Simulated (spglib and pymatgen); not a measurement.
Space group P6₃/mmc (No. 194); a = 4.5918 Å, b = 4.5918 Å, c = 8.5193 Å, α = 90.00°, β = 90.00°, γ = 120.00°

```json
[
 {"atom": "Ce", "site": "2c", "symmetry": "-6m2", "x": "0.3333", "y": "0.6667", "z": "0.2500"},
 {"atom": "Mg", "site": "2a", "symmetry": "-3m.", "x": "0.0000", "y": "0.0000", "z": "0.0000"},
 {"atom": "Cu", "site": "4f", "symmetry": "3m.", "x": "0.6667", "y": "0.3333", "z": "0.0836"}
]
```

All Ce atoms are moved by 0.15 Å along [100], the rest is kept.

Problem. Which space group has the crystal after this change?

Solution. Orthorhombic, point group mm2 (order 4, from 24), Pearson symbol oS16. Geometry alone; nothing is said of energy. Sites in one of the equivalent settings:

Space group Ama2 (No. 40); a = 8.5193 Å, b = 7.9532 Å, c = 4.5918 Å, α = β = γ = 90.00°

```csv
atom,site,symmetry,x,y,z
Ce,4b,m..,0.2500,0.1667,0.5327
Mg,4a,..2,0.0000,0.0000,0.0000
Cu,8c,1,0.0836,0.3333,0.0000
```

Structure: Materials Project mp-22237, relaxed with DFT. By spglib and pymatgen, symprec 0.01 Å.
